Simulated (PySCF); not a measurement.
Gas-phase reaction: 4 GeH3Cl = GeH4 + Ge3H8 + 2 Cl2

Computed with PySCF and rigid-rotor harmonic-oscillator thermochemistry at 1 bar. † marks an energy on the PBE0/def2-TZVP geometry and frequencies; other levels use their own. CCSD(T) freezes the core. All species are closed-shell singlets. B3LYP is the form with VWN-RPA correlation. Ge: all electrons, no relativistic terms. CCSD(T) isn't extrapolated to the basis-set limit. The harmonic model lacks anharmonicity and excited electronic states, which grow with temperature; levels with a mode under 35 cm⁻¹ are left out. Internal rotation in Ge3H8 is treated as a harmonic vibration of one conformer, which makes the entropy rough.

ΔH° and ΔS° at 298 K: B3LYP/def2-TZVP† 540 kJ, -6 J/K; CCSD(T)/def2-SVP† 578 kJ, -6 J/K; M06-2X/def2-TZVP† 597 kJ, -6 J/K; PBE/def2-SVP 535 kJ, -3 J/K.

Problem. With the heat capacities included, give log10 K (1 bar) at 500, 1200, 1400, 1600, 2000 K from B3LYP/def2-TZVP†, CCSD(T)/def2-SVP†, M06-2X/def2-TZVP†, PBE/def2-SVP.

Solution. 
| T (K) | B3LYP/def2-TZVP† | CCSD(T)/def2-SVP† | M06-2X/def2-TZVP† | PBE/def2-SVP |
|---|---|---|---|---|
| 500 | -56.6 | -60.6 | -62.6 | -55.9 |
| 1200 | -23.3 | -25.0 | -25.8 | -22.9 |
| 1400 | -19.9 | -21.3 | -22.0 | -19.5 |
| 1600 | -17.3 | -18.5 | -19.2 | -16.9 |
| 2000 | -13.7 | -14.7 | -15.2 | -13.3 |
